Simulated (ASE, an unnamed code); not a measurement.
One thermal frame of Al, cell Al108, brought to this temperature after a much hotter stage [in the CHGNet run: it was liquid; mean temperature 1207 K (target 1170 K); density 2.24 g/cm³, volume +20 % from the start crystal's], 1170 K, computed in the unnamed code (plane waves, PAW) at several levels on the same positions and k-sampling (one point, (1/4, 1/4, 1/4)); no spin polarisation or spin-orbit coupling.

The frame comes from MD with CHGNet (ASE). The base level is PBE (cutoff 420 eV), whose static pressure on this k-sampling is -0.7 GPa. On the run's last frame a denser k-mesh moved the forces by 0.054 eV/Å rms, the static pressure by 0.04 GPa and the free energy by -5 meV/atom, which is about how far such values are converged. That check is the base level's. Differences between levels on one k-sampling err less than the absolute values. Cutoffs of the other levels: 500 eV for r2SCAN, the files' default (420 eV for most) otherwise. Volume per atom 19.96 Å³.

| level | static pressure less the base's (GPa) | rms force change from the base (eV/Å) | cost |
|---|---|---|---|
| PBE | 0 | 0 | (base) |
| r2SCAN | -1.5 | 0.05 | around 2.3 core-minutes (rough) |
| PBEsol | -1.3 | 0.01 | roughly 40 core-seconds |
| LDA | -2.4 | 0.06 | very roughly 40 core-seconds |

The unnamed code is a program for electronic structure.
